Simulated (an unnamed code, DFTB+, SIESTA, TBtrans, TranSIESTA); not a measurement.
# Transport through 1,6-hexanediamine between two Ag chains (relaxed at zero bias, lead layers held), part 2 of 4

A study of how the conductance of 1,6-hexanediamine between two Ag chains (relaxed at zero bias, lead layers held) changes with the level of theory. The current runs along the third cell vector; the first and last atoms are layers of the leads.

SIESTA 5.4.2, the unnamed code, TranSIESTA 5.4.2, TBtrans 5.4.2 and DFTB+ 25.1; PBE, numerical atomic orbitals (DZP), PseudoDojo norm-conserving files converted to PSML; other levels are named step by step (the session's first sound run).

So far. Step 2 (Relaxation with the leads held): The path lists 29 of the run's 30 geometries; the energy of the last one is missing from the table. From the first geometry to the last the energy changes by -0.629 eV.

## 4. The electrode

This step: PBE, numerical atomic orbitals (DZP), PseudoDojo norm-conserving files converted to PSML; periodic bulk run (SIESTA 5.4.2).

System of this step: principal layer of the lead. The cell holds 3 atoms: 3 Ag. Cell: a = 11.899 Å, b = 10.454 Å, c = 7.980 Å, α = 90.0°, β = 90.0°, γ = 90.0°. Vacuum lies along a and b. The structure's axis is c.

First the electrode alone: a periodic run of one principal layer, saved for the self-energies. Its Fermi level is the reference for all that follows.

The input, ELEC.fdf:

```
SystemLabel ELEC
NumberOfAtoms 3
NumberOfSpecies 4
%block ChemicalSpeciesLabel
  1 47 Ag
  2 1 H
  3 7 N
  4 6 C
%endblock ChemicalSpeciesLabel
LatticeConstant 1.0 Ang
%block LatticeVectors
  11.899370 0.000000 0.000000
  0.000000 10.453947 0.000000
  0.000000 0.000000 7.980000
%endblock LatticeVectors
AtomicCoordinatesFormat Ang
%block AtomicCoordinatesAndAtomicSpecies
  5.949685 5.226974 1.330000 1
  5.949685 5.226974 3.990000 1
  5.949685 5.226974 6.650000 1
%endblock AtomicCoordinatesAndAtomicSpecies
XC.Functional GGA
XC.Authors PBE
PAO.BasisSize DZP
PAO.EnergyShift 0.01 Ry
PAO.SplitNorm 0.15
Mesh.Cutoff 300 Ry
ElectronicTemperature 300 K
Spin non-polarized
MaxSCFIterations 200
SCF.MustConverge true
SCF.DM.Tolerance 0.0001
SCF.H.Tolerance 0.001 eV
SCF.Mixer.Method Pulay
SCF.Mixer.Weight 0.1
SCF.Mixer.History 10
WriteMullikenPop 1
%block kgrid.MonkhorstPack
  1 0 0 0.0
  0 1 0 0.0
  0 0 38 0.0
%endblock kgrid.MonkhorstPack
Diag.ParallelOverK true
TS.HS.Save true
TS.DE.Save true
```

Launch:

```sh
$ OMP_NUM_THREADS=1 mpirun -n 2 siesta ELEC.fdf > dzp.lead.out
```

Output:

```text
[set-up: chosen lines alone; mixer, timer, moment and ruler lines and repeats of a warning are left out throughout]
                           *  WELCOME TO SIESTA  *
reinit: Reading from file ELEC.fdf
reinit: System Label: ELEC
Semicore shell(s) with  8 electrons included in the valence for Ag
%block PAO.Basis                 # Define Basis set
# WARNING: This information might be incomplete!
Ag                    5                    # Species label, number of l-shells
 n=4   0   1                         # n, l, Nzeta
   2.481
   1.000
 n=5   0   2                         # n, l, Nzeta
   6.899      5.057
   1.000      1.000
 n=4   1   1                         # n, l, Nzeta
   2.799
   1.000
 n=5   1   1                         # n, l, Nzeta
   6.899
   1.000
 n=4   2   2                         # n, l, Nzeta
   4.369      2.859
   1.000      1.000
H                     1                    # Species label, number of l-shells
 n=1   0   2 P   1                   # n, l, Nzeta, Polarization, NzetaPol
   5.233      3.529
   1.000      1.000
N                     2                    # Species label, number of l-shells
 n=2   0   2                         # n, l, Nzeta
   3.944      2.617
   1.000      1.000
 n=2   1   2 P   1                   # n, l, Nzeta, Polarization, NzetaPol
   4.781      3.167
   1.000      1.000
C                     2                    # Species label, number of l-shells
 n=2   0   2                         # n, l, Nzeta
   4.484      3.048
   1.000      1.000
 n=2   1   2 P   1                   # n, l, Nzeta, Polarization, NzetaPol
   5.436      3.692
   1.000      1.000
%endblock PAO.Basis
siesta: System type = chain
initatomlists: Number of atoms, orbitals, and projectors:      3    57    54
redata: Spin configuration                          = none
redata: Mesh Cutoff                                 =   300.0000 Ry
redata: Max. number of SCF Iter                     =      200
Total number of electrons:    57.000000
siesta: k-grid: Number of k-points = 20
Attempting to read DM from file... Failed...
InitMesh: MESH = 128 x 120 x 90 = 1382400
InitMesh: Mesh cutoff (required, used) =   300.000   319.797 Ry
[...]
iscf     Eharris(eV)        E_KS(eV)     FreeEng(eV)     dDmax    Ef(eV) dHmax(eV)
   scf:    1   -12604.166540   -12630.586864   -12630.607476  1.592540 -2.130439 16.273611
   scf:    2   -12648.559595   -12640.744134   -12640.754893  0.779220 -3.233368  8.892843
   scf:    3   -12646.078245   -12643.830913   -12643.833520  0.339091 -3.766624  3.555666
   scf:    4   -12644.609886   -12644.355227   -12644.357738  0.166133 -4.103241  0.267801
   scf:    5   -12644.358600   -12644.357065   -12644.359581  0.007502 -4.144118  0.128265
   scf:    6   -12644.357937   -12644.357586   -12644.360106  0.005790 -4.177984  0.020955
   scf:    7   -12644.357613   -12644.357604   -12644.360123  0.001094 -4.181902  0.001055
mix: Pulay -- inversion failed, > SVD [rank/size] 4 / 6
   scf:    8   -12644.357604   -12644.357604   -12644.360123  0.000029 -4.181953  0.000476
SCF Convergence by DM+H criterion
max |DM_out - DM_in|         :     0.0000289230
max |H_out - H_in|      (eV) :     0.0004761712
SCF cycle converged after 8 iterations
[...]
siesta: E_KS(eV) =           -12644.3576
[...]
Max    0.000001    constrained
[...]
siesta: Final energy (eV):
siesta:  Band Struct. =   -1813.520863
siesta:       Kinetic =    4360.588860
siesta:       Hartree =   10652.299583
siesta:         Edftu =       0.000000
siesta:       Eso     =       0.000000
siesta:    Ext. field =       0.000000
siesta:         Exch. =   -1791.403149
siesta:         Corr. =    -100.483015
siesta:     Bulk bias =       0.000000
siesta:   Exch.-corr. =   -1891.886164
siesta:  Ion-electron =  -25895.296537
siesta:       Ion-ion =     129.936655
siesta:       Ekinion =       0.000000
siesta: D3 dispersion =       0.000000
siesta:         Total =  -12644.357604
siesta:         Fermi =      -4.181953
[...]
WARNING: BASIS_ENTHALPY and BASIS_HARRIS_ENTHALPY files are deprecated. They will be removed in future releases.
[...]
Mulliken Atomic Populations:
Atom #   charge [q] valence [e]  Species
     1     0.000000   19.000000  Ag
     2     0.000000   19.000000  Ag
     3    -0.000000   19.000000  Ag
--------------------
 Total     0.000000
[...]
Job completed
Job completed
```

This step gave:

```yaml
free_energy: -12644.3601 eV
fermi_energy: -4.182 eV
orbitals: 57
largest_coupling_past_the_next_principal_layer: 0 eV
```

SIESTA lists orbital radii in bohr. The longest on the lead's atoms, 6.90 bohr, is 3.65 Å, so two such orbitals overlap up to 7.30 Å; the nearest atoms of layers two apart are 10.64 Å apart. The projectors of the pseudopotentials let the Hamiltonian reach a little farther than the overlap.

The open system couples each principal layer to its neighbours alone. The stored Hamiltonian has no element past the next layer.

## 5. Self-consistent junction, 0 V, case PBE, DZP

This step: PBE, numerical atomic orbitals (DZP), PseudoDojo norm-conserving files converted to PSML; open system by non-equilibrium Green functions (TranSIESTA 5.4.2).

System of this step: 1,6-hexanediamine between two Ag chains as built, then relaxed. The cell holds 34 atoms: 10 Ag, 16 H, 2 N and 6 C. Its edges and angles: a = 11.899 Å, b = 10.454 Å, c = 35.870 Å, α = 90.0°, β = 90.0°, γ = 90.0°. Regions: left electrode layer, 3 atoms (3 Ag); scattering region, 28 atoms (4 Ag, 16 H, 2 N and 6 C); right electrode layer, 3 atoms (3 Ag). Vacuum lies along a and b. The structure's axis is c.

The scattering region is made self-consistent with the leads attached; the density comes from a contour in the complex plane, and the charge is free to flow in or out.

The input, DEV.fdf:

```
SystemLabel DEV
NumberOfAtoms 34
NumberOfSpecies 4
%block ChemicalSpeciesLabel
  1 47 Ag
  2 1 H
  3 7 N
  4 6 C
%endblock ChemicalSpeciesLabel
LatticeConstant 1.0 Ang
%block LatticeVectors
  11.899370 0.000000 0.000000
  0.000000 10.453947 0.000000
  0.000000 0.000000 35.869835
%endblock LatticeVectors
AtomicCoordinatesFormat Ang
%block AtomicCoordinatesAndAtomicSpecies
  5.949685 5.226974 1.330000 1
  5.949685 5.226974 3.990000 1
  5.949685 5.226974 6.650000 1
  5.916155 5.260516 9.223654 1
  5.873876 5.300279 11.756105 1
  7.908602 4.093487 12.513631 2
  7.205140 4.143710 13.273130 3
  6.766671 3.206810 13.316559 2
  8.264062 5.515437 14.474992 2
  7.847566 4.481708 14.562795 4
  8.713112 3.800295 14.782067 2
  6.003888 5.123565 15.525455 2
  6.849936 4.417901 15.724427 4
  6.396586 3.393190 15.769625 2
  7.970605 5.759825 17.037552 2
  7.511650 4.738154 17.075185 4
  8.364076 4.031895 17.251887 2
  5.680402 5.364242 18.087590 2
  6.534450 4.660159 18.259884 4
  6.081881 3.636153 18.304212 2
  7.662117 6.008294 19.558367 2
  7.207456 4.984289 19.603073 4
  8.061028 4.278489 19.777460 2
  5.396341 5.623902 20.668213 2
  6.251495 4.916914 20.804183 4
  5.801259 3.897846 20.895996 2
  7.332191 6.183873 22.050583 2
  6.909756 5.239067 22.091314 3
  7.696342 4.586640 22.261730 2
  5.937249 5.204502 24.134735 1
  5.919000 5.227635 26.655090 1
  5.949685 5.226974 29.219835 1
  5.949685 5.226974 31.879835 1
  5.949685 5.226974 34.539835 1
%endblock AtomicCoordinatesAndAtomicSpecies
XC.Functional GGA
XC.Authors PBE
PAO.BasisSize DZP
PAO.EnergyShift 0.01 Ry
PAO.SplitNorm 0.15
Mesh.Cutoff 300 Ry
ElectronicTemperature 300 K
Spin non-polarized
MaxSCFIterations 200
SCF.MustConverge true
SCF.DM.Tolerance 0.002
SCF.H.Tolerance 0.03 eV
TS.SCF.DM.Tolerance 0.0001
TS.SCF.H.Tolerance 2.205e-04 Ry
SCF.Mixer.Method Pulay
SCF.Mixer.Weight 0.1
SCF.Mixer.History 10
WriteMullikenPop 1
%block kgrid.MonkhorstPack
  1 0 0 0.0
  0 1 0 0.0
  0 0 5 0.0
%endblock kgrid.MonkhorstPack
%block TS.Elecs
  Left
  Right
%endblock TS.Elecs
%block TS.Elec.Left
  HS ELEC.TSHS
  DM-init bulk
  chemical-potential Left
  semi-inf-direction -A3
  electrode-position 1
  bulk true
  Eta 0.0001 eV
  Out-of-core true
  tbt.Out-of-core false
%endblock TS.Elec.Left
%block TS.Elec.Right
  HS ELEC.TSHS
  DM-init bulk
  chemical-potential Right
  semi-inf-direction +A3
  electrode-position end -1
  bulk true
  Eta 0.0001 eV
  Out-of-core true
  tbt.Out-of-core false
%endblock TS.Elec.Right
%block TS.ChemPots
  Left
  Right
%endblock TS.ChemPots
%block TS.ChemPot.Left
  mu V/2
  contour.eq
    begin
      C-Left
      T-Left
    end
%endblock TS.ChemPot.Left
%block TS.Contour.C-Left
  part circle
  from -110.0 eV + V/2 to -10 kT + V/2
  points 40
  method g-legendre
%endblock TS.Contour.C-Left
%block TS.Contour.T-Left
  part tail
  from prev to inf
  points 10
  method g-fermi
%endblock TS.Contour.T-Left
%block TS.ChemPot.Right
  mu -V/2
  contour.eq
    begin
      C-Right
      T-Right
    end
%endblock TS.ChemPot.Right
%block TS.Contour.C-Right
  part circle
  from -110.0 eV - V/2 to -10 kT - V/2
  points 40
  method g-legendre
%endblock TS.Contour.C-Right
%block TS.Contour.T-Right
  part tail
  from prev to inf
  points 10
  method g-fermi
%endblock TS.Contour.T-Right
TS.Elecs.Neglect.Principal true
TS.Contours.Eq.Pole 2.5 eV
%block TS.Contours.nEq
  neq
%endblock TS.Contours.nEq
%block TS.Contour.nEq.neq
  part line
  from -|V|/2 - 5 kT to |V|/2 + 5 kT
  delta 0.02 eV
  method mid-rule
%endblock TS.Contour.nEq.neq
SaveElectrostaticPotential true
DM.UseSaveDM true
SolutionMethod transiesta
TS.Voltage 0 eV
TS.SCF.dQ.Converge false
TS.Contours.nEq.Eta 0.005 eV
```

Launch:

```sh
$ OMP_NUM_THREADS=1 mpirun -n 2 siesta DEV.fdf > dzp.scf0.out
```

Output:

```text
[set-up: chosen lines alone; mixer, timer, moment and ruler lines and repeats of a warning are left out throughout]
                           *  WELCOME TO SIESTA  *
reinit: Reading from file DEV.fdf
reinit: System Label: DEV
Semicore shell(s) with  8 electrons included in the valence for Ag
# WARNING: This information might be incomplete!
siesta: System type = chain
initatomlists: Number of atoms, orbitals, and projectors:     34   374   324
redata: Spin configuration                          = none
redata: Mesh Cutoff                                 =   300.0000 Ry
redata: Max. number of SCF Iter                     =      200
Total number of electrons:   240.000000
siesta: k-grid: Number of k-points = 3
ts: Voltage                                         =    0.0000 Volts
ts: Electronic temperature                          =  300.000000 K
ts: Solution method                                 =    BTD
ts:           >> Electrodes <<
ts: >> Left
ts:   Semi-infinite direction for electrode         = negative wrt. E3
ts:   Chemical shift                                =    0.000000 eV
ts:   Electronic temperature                        =  300.000000 K
ts:   Bulk H, S in electrode region                 =    T
ts: >> Right
ts:   Semi-infinite direction for electrode         = positive wrt. E3
ts:   Chemical shift                                =    0.000000 eV
ts:   Electronic temperature                        =  300.000000 K
ts:   Bulk H, S in electrode region                 =    T
ts:            >> Residual contour <<
ts:    Number of poles                              =   16
ts:          >> Equilibrium contour <<
 Left principal cell is perfect!
 Right principal cell is perfect!
Attempting to read DM, EDM from TSDE file... Failed...
Attempting to read DM from file... Failed...
transiesta: Initialization run using siesta
InitMesh: MESH = 128 x 120 x 384 = 5898240
InitMesh: Mesh cutoff (required, used) =   300.000   316.742 Ry
[...]
iscf     Eharris(eV)        E_KS(eV)     FreeEng(eV)     dDmax    Ef(eV) dHmax(eV)
   scf:    1   -43831.909566   -43902.929642   -43902.996095  1.907856 -2.076357 20.987546
   scf:    2   -43961.927200   -43936.521568   -43936.522721  1.037589 -3.044646 12.183278
   scf:    3   -43954.823301   -43947.285855   -43947.285901  0.485167 -3.604952  5.695518
   scf:    4   -43951.933281   -43949.894336   -43949.894384  0.187519 -3.819776  2.694047
   scf:    5   -43951.165126   -43950.695619   -43950.695676  0.137765 -3.985807  0.675986
   scf:    6   -43950.608583   -43950.663214   -43950.663275  0.049109 -3.968805  1.025091
   scf:    7   -43950.884387   -43950.803792   -43950.803871  0.059471 -4.057578  0.151964
   scf:    8   -43950.812513   -43950.808819   -43950.808901  0.013615 -4.066826  0.082833
   scf:    9   -43950.813530   -43950.811442   -43950.811524  0.010569 -4.072720  0.046500
   scf:   10   -43950.811959   -43950.811766   -43950.811847  0.002868 -4.077764  0.016164
   scf:   11   -43950.811996   -43950.811886   -43950.811967  0.000759 -4.079877  0.010364
SCF Convergence by DM+H criterion
max |DM_out - DM_in|         :     0.0007590086
max |H_out - H_in|      (eV) :     0.0103641405
SCF cycle converged after 11 iterations
[...]
*  WELCOME TO TRANSIESTA  *
[...]
transiesta: Initializing bulk DM in electrodes.
[...]
transiesta: Charge distribution, target =    240.00000
Total charge                  [Q]  :    239.85422
Device                        [D]  :    125.56226
Left                          [E1] :    56.64804
Left                 / device [C1] :     0.32105
Right                         [E2] :    56.64804
Right                / device [C2] :     0.32287
Other                         [O]  :      0.35196
Excess charge                [dQ]  : -1.45784E-01
ts-q:         D        E1        C1        E2        C2         dQ
ts-q:   125.814    56.648     0.337    56.648     0.333  0.133E+00
[...]
iscf     Eharris(eV)        E_KS(eV)     FreeEng(eV)     dDmax    Ef(eV) dHmax(eV)
ts-scf:    1   -52351.945175   -52348.414404   -52348.414404  0.116763 -4.079877  1.331079
ts-q:   125.734    56.648     0.326    56.648     0.321  0.286E-01
ts-scf:    2   -52346.599727   -52347.544792   -52347.544792  0.027470 -4.079877  0.724754
ts-q:   125.625    56.648     0.309    56.648     0.304 -0.114E+00
ts-scf:    3   -52344.664465   -52346.164354   -52346.164354  0.035865 -4.079877  0.209607
ts-q:   125.608    56.648     0.308    56.648     0.302 -0.135E+00
ts-scf:    4   -52345.635861   -52345.907341   -52345.907341  0.010114 -4.079877  0.135929
ts-q:   125.607    56.648     0.310    56.648     0.304 -0.130E+00
ts-scf:    5   -52346.033364   -52345.969136   -52345.969136  0.010149 -4.079877  0.065892
ts-q:   125.602    56.648     0.311    56.648     0.305 -0.134E+00
ts-scf:    6   -52345.959525   -52345.965596   -52345.965596  0.003421 -4.079877  0.038107
ts-q:   125.602    56.648     0.312    56.648     0.306 -0.131E+00
ts-scf:    7   -52346.126448   -52346.045138   -52346.045138  0.002451 -4.079877  0.011697
ts-q:   125.604    56.648     0.312    56.648     0.306 -0.130E+00
ts-scf:    8   -52346.051161   -52346.047689   -52346.047689  0.001303 -4.079877  0.012767
ts-q:   125.602    56.648     0.312    56.648     0.306 -0.131E+00
ts-scf:    9   -52346.057244   -52346.052744   -52346.052744  0.001482 -4.079877  0.011804
ts-q:   125.602    56.648     0.312    56.648     0.306 -0.132E+00
ts-scf:   10   -52346.011135   -52346.032324   -52346.032324  0.000791 -4.079877  0.003856
ts-q:   125.603    56.648     0.312    56.648     0.306 -0.131E+00
ts-scf:   11   -52346.049965   -52346.040858   -52346.040858  0.000238 -4.079877  0.000978
ts-q:   125.603    56.648     0.312    56.648     0.306 -0.131E+00
ts-scf:   12   -52346.037054   -52346.039002   -52346.039002  0.000070 -4.079877  0.000637
SCF Convergence by DM+H criterion
max |DM_out - DM_in|         :     0.0000701925
max |H_out - H_in|      (eV) :     0.0006370123
     Q(TS) - Q(dev)          :    -0.1310798388
SCF cycle converged after 12 iterations
[...]
siesta: E_KS(eV) =           -43951.7816
[...]
Max    1.641009    constrained
[...]
Max    1.641009    constrained
[...]
transiesta: Charge distribution, target =    240.00000
Total charge                  [Q]  :    239.86892
Device                        [D]  :    125.60262
Left                          [E1] :    56.64804
Left                 / device [C1] :     0.31211
Right                         [E2] :    56.64804
Right                / device [C2] :     0.30615
Other                         [O]  :      0.35196
Excess charge                [dQ]  : -1.31080E-01
[...]
siesta: Final energy (eV):
siesta:  Band Struct. =   -6759.697717
siesta:       Kinetic =   15821.835138
siesta:       Hartree =   39671.897478
siesta:         Edftu =       0.000000
siesta:       Eso     =       0.000000
siesta:    Ext. field =       0.000000
siesta:         Exch. =   -6586.110562
siesta:         Corr. =    -389.305475
siesta:     Bulk bias =       0.000000
siesta:   Exch.-corr. =   -6975.416037
siesta:  Ion-electron =  -95882.648313
siesta:       Ion-ion =    3412.550157
siesta:       Ekinion =       0.000000
siesta: D3 dispersion =       0.000000
siesta:         Total =  -43951.781577
ts:         E-dN  =       0.000000
ts:     Band Stru =   -3133.373955
ts:       Kinetic =    7101.966660
ts:      Ion-elec =  -95557.037260
ts:         Total =  -52346.039002
siesta:         Fermi =      -4.079877
[...]
WARNING: BASIS_ENTHALPY and BASIS_HARRIS_ENTHALPY files are deprecated. They will be removed in future releases.
[...]
dhscf: Vacuum level (max, mean) =    0.040532   -0.614169 eV
[...]
Job completed
Job completed
```

This step gave:

```yaml
orbitals: 374
excess_charge_of_the_open_region: -0.131 e
```

The open region is not held to a fixed charge; it ends 0.13 electron under neutrality, which is much: levels can be shifted.

(Continued in part 3 of 4.)

[Logs are printed without paths, hosts, clocks, repeated set-up lines and the standing remarks that a program may print on its own settings, such as how far it seeks lower states.]

[Hosts, paths, dates, database ids (printed as entryN), source tags and the programs' standing remarks are cut or masked in the printed files.]

[The hand estimate by Mott's formula is printed only where it lies within 25 % of the full integral.]
